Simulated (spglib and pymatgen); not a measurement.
Space group Cmmm (No. 65); a = 14.7400 Å, b = 14.8275 Å, c = 4.4945 Å, α = β = γ = 90.00°

| atom | site | symmetry | x | y | z |
|---|---|---|---|---|---|
| La | 8p | ..m | 0.1742 | 0.1373 | 0.0000 |
| La | 2c | mmm | 0.0000 | 0.5000 | 0.5000 |
| In | 8q | ..m | 0.1551 | 0.3081 | 0.5000 |
| In | 4i | m2m | 0.0000 | 0.3045 | 0.0000 |
| In | 4j | m2m | 0.5000 | 0.3388 | 0.5000 |
| In | 4h | 2mm | 0.2250 | 0.5000 | 0.5000 |
| In | 2a | mmm | 0.0000 | 0.0000 | 0.0000 |
| Ni | 8p | ..m | 0.3615 | 0.0830 | 0.0000 |
| Ni | 4h | 2mm | 0.4081 | 0.5000 | 0.5000 |

Task: Which reflections appear in the electron diffraction pattern down [211]?

Result: one of each Friedel pair, out to 0.62 1/Å (kinematic intensities, thin crystal, no double diffraction; above 0.5 % of the strongest):

| hkl | g (1/Å) | d (Å) | I (%) |
|---|---|---|---|
| 1 -1 -1 | 0.242 | 4.129 | 8.5 |
| 2 -4 0 | 0.302 | 3.312 | 70 |
| 1 -3 1 | 0.308 | 3.244 | 11 |
| 3 -5 -1 | 0.452 | 2.211 | 100 |
| 0 2 -2 | 0.465 | 2.151 | 1.3 |
| 3 -7 1 | 0.560 | 1.785 | 24 |
| 4 -8 0 | 0.604 | 1.656 | 29 |
| 2 -6 2 | 0.617 | 1.622 | 9.8 |

Structure: Materials Project mp-1192186, relaxed with DFT. Analysis: spglib and pymatgen, 0.01 Å.
